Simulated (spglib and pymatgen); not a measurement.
Film: Ba2TmMoO6, Fm-3m (No. 225), a = b = c = 8.4479 Å, α = β = γ = 90.00°.

Substrate: Pt, Fm-3m (No. 225), a = b = c = 3.9432 Å, α = β = γ = 90.00°; face (001).

**Question.** Find a small coincidence cell for low-index faces of Ba2TmMoO6 on Pt (001), and its misfit.

**Answer.** One answer among several that fit: lattice matching after Zur and McGill, cells up to 250 Å², about 3 % in length and 1 % in angle, strain as put on the film; geometry alone, chemistry at the interface ignored.

```json
[
 {"film face": "(001)", "film meshes": "2", "substrate meshes": "9", "area (Å²)": "70.0", "side 1 (Å)": "8.36", "side 2 (Å)": "8.36", "angle (°)": "90.0", "strain 1 (%)": "-1.0", "strain 2 (%)": "-1.0"},
 {"film face": "(110)", "film meshes": "none", "substrate meshes": "–", "area (Å²)": "–", "side 1 (Å)": "–", "side 2 (Å)": "–", "angle (°)": "–", "strain 1 (%)": "–", "strain 2 (%)": "–"},
 {"film face": "(111)", "film meshes": "none", "substrate meshes": "–", "area (Å²)": "–", "side 1 (Å)": "–", "side 2 (Å)": "–", "angle (°)": "–", "strain 1 (%)": "–", "strain 2 (%)": "–"},
 {"film face": "(211)", "film meshes": "none", "substrate meshes": "–", "area (Å²)": "–", "side 1 (Å)": "–", "side 2 (Å)": "–", "angle (°)": "–", "strain 1 (%)": "–", "strain 2 (%)": "–"}
]
```

Pt: The structure is the DFT-relaxed one (GGA, GGA+U or r2SCAN) of Materials Project entry mp-126.

The structure is the DFT-relaxed one (GGA, GGA+U or r2SCAN) of Materials Project entry mp-1205595. By spglib and pymatgen, symprec 0.01 Å.
